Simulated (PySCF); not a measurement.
Gas-phase reaction: 2 GaCl₂NH₂ + GaCl + GaCl₃ → N₂ + 4 GaHCl₂

Computed with PySCF and rigid-rotor harmonic-oscillator thermochemistry at 1 bar. † marks an energy on the PBE0/def2-TZVP geometry and frequencies; other levels use their own. 6-31G* has spherical d functions here. All species are closed-shell singlets. B3LYP is the form with VWN-RPA correlation. Ga: all electrons, no relativistic terms. GaCl₂NH₂, GaHCl₂: computed as isolated molecules; such fragments, hydroxides, amides, oligomers or adducts are transient or little studied in the gas. The harmonic model lacks anharmonicity and excited electronic states, which grow with temperature; levels with a mode under 35 cm⁻¹ are left out. Soft modes under 120 cm⁻¹ make the harmonic entropy rough for GaCl₂NH₂. Warning, point group unlike the PBE0 one: GaCl₂NH₂ (B3LYP/6-31G*).

ΔH° and ΔS° at 298 K: B3LYP/6-31G* 115 kJ, 143 J/K; BLYP/def2-TZVP† 114 kJ, 129 J/K; HF/def2-TZVP† 67 kJ, 129 J/K; PBE/def2-TZVP† 139 kJ, 129 J/K.

Question: With the heat capacities included, give log10 K (1 bar) at 500, 1600, 1800, 2000, 2500 K from B3LYP/6-31G*, BLYP/def2-TZVP†, HF/def2-TZVP†, PBE/def2-TZVP†.

Answer: 
```json
[
 {"T (K)": "500", "B3LYP/6-31G*": "-4.6", "BLYP/def2-TZVP†": "-5.3", "HF/def2-TZVP†": "-0.3", "PBE/def2-TZVP†": "-7.8"},
 {"T (K)": "1600", "B3LYP/6-31G*": "3.5", "BLYP/def2-TZVP†": "2.7", "HF/def2-TZVP†": "4.3", "PBE/def2-TZVP†": "1.9"},
 {"T (K)": "1800", "B3LYP/6-31G*": "3.9", "BLYP/def2-TZVP†": "3.1", "HF/def2-TZVP†": "4.5", "PBE/def2-TZVP†": "2.4"},
 {"T (K)": "2000", "B3LYP/6-31G*": "4.2", "BLYP/def2-TZVP†": "3.4", "HF/def2-TZVP†": "4.6", "PBE/def2-TZVP†": "2.8"},
 {"T (K)": "2500", "B3LYP/6-31G*": "4.7", "BLYP/def2-TZVP†": "3.9", "HF/def2-TZVP†": "4.9", "PBE/def2-TZVP†": "3.4"}
]
```
